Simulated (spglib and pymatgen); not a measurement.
Space group I4/mmm (No. 139); a = b = 12.6494 Å, c = 5.0234 Å, α = β = γ = 90.00°

| atom | site | symmetry | x | y | z |
|---|---|---|---|---|---|
| Nb | 8h | m.2m | 0.1345 | 0.1345 | 0.0000 |
| Nb | 8j | m2m. | 0.0000 | 0.1914 | 0.5000 |
| Si | 8j | m2m. | 0.0930 | 0.5000 | 0.0000 |
| Si | 4e | 4mm | 0.0000 | 0.0000 | 0.2495 |
| Si | 8h | m.2m | 0.2923 | 0.2923 | 0.0000 |
| Si | 8i | m2m. | 0.0000 | 0.2919 | 0.0000 |
| Ni | 16k | ..2 | 0.1481 | 0.3519 | 0.2500 |

Question: Do the factor-group analysis of the Γ-point phonons.

Answer: Point group 4/mmm, 30 atoms in the primitive cell, 90 modes. Γ = 7A1g + 7A2g + 7B1g + 6B2g + 9Eg + A1u + 8A2u + 4B1u + 4B2u + 14Eu. Acoustic: A2u + Eu. IR active: 7A2u + 13Eu. Raman active: 7A1g + 7B1g + 6B2g + 9Eg. Silent: 7A2g + A1u + 4B1u + 4B2u. (Labels as in phonopy's character tables, standard setting.)

Question: Can this crystal be polar, piezoelectric or chiral, and how many independent tensor components has it?

Answer: 
```
Quantity                                                                               Result
------------------------  -------------------------------------------------------------------
Point group                                                                             4/mmm
Centre of inversion                                                                       yes
Chiral (Sohncke) group                                                                     no
Spontaneous polarisation                                                            forbidden
Dielectric tensor                                       2 independent; non-zero ε11, ε22, ε33
Piezoelectric tensor                                                                 all zero
Elastic tensor            6 independent; non-zero C11, C12, C13, C22, C23, C33, C44, C55, C66
```

(Cartesian frame: a along x, b in the xy plane; Voigt indices.)

Coordinates from mp-1193423 of the Materials Project (computed, not measured). Worked out with spglib and pymatgen to 0.01 Å.
